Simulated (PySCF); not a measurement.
Gas-phase reaction: 2 SiH₂Cl + i-Si₄H₁₀ + 4 HCl → 6 SiH₃Cl

Computed with PySCF and rigid-rotor harmonic-oscillator thermochemistry at 1 bar. † marks an energy on the PBE0/def2-TZVP geometry and frequencies; other levels use their own. MP2 freezes the core. Open shells (unrestricted): SiH₂Cl (multiplicity 2); the rest are closed-shell singlets. SiH₂Cl: computed as isolated molecules; such fragments, hydroxides, amides, oligomers or adducts are transient or little studied in the gas. MP2 isn't extrapolated to the basis-set limit.

```tsv
level	ΔH°(298 K), kJ
BLYP/def2-TZVP†	-628
MP2/def2-TZVPP†	-677
PBE/def2-SVP	?
r2SCAN/def2-TZVP†	-631
ωB97X-V/def2-TZVP†	?
```

Problem. Some entries are withheld; supply them.

Solution. 
- PBE/def2-SVP, ΔH°(298 K), kJ: -578
- ωB97X-V/def2-TZVP†, ΔH°(298 K), kJ: -676
